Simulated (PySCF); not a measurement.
```xyz
14

C     -1.1809    -0.8940     0.1687
C     -0.0482     0.1248     0.2479
C     -0.4471     1.4231    -0.4467
Si     1.5756    -0.5850    -0.4879
O      1.5182    -0.9692    -1.9990
H     -0.9337    -1.8099     0.7108
H     -1.3636    -1.1739    -0.8716
H     -2.1203    -0.5022     0.5812
H      0.1579     0.3405     1.3058
H      0.3312     2.1838    -0.3499
H     -0.5967     1.2482    -1.5149
H     -1.3782     1.8409    -0.0410
H      2.5896     0.4822    -0.0940
H      1.8962    -1.7093     0.4896
```

Charge -1, multiplicity 1.

Problem. Give the Mulliken and meta-Löwdin atomic charges from CAM-B3LYP-D3(BJ)/def2-TZVPD in PySCF.

Solution. 
| atom | Mulliken (e) | meta-Löwdin (e) |
|---|---|---|
| C1 | -1.38 | -0.32 |
| C2 | 0.53 | -0.32 |
| C3 | -1.38 | -0.32 |
| Si4 | 0.17 | 0.87 |
| O5 | -0.73 | -1.03 |
| H6 | 0.32 | 0.09 |
| H7 | 0.33 | 0.10 |
| H8 | 0.34 | 0.07 |
| H9 | 0.13 | 0.07 |
| H10 | 0.32 | 0.09 |
| H11 | 0.33 | 0.10 |
| H12 | 0.34 | 0.07 |
| H13 | -0.15 | -0.24 |
| H14 | -0.15 | -0.24 |
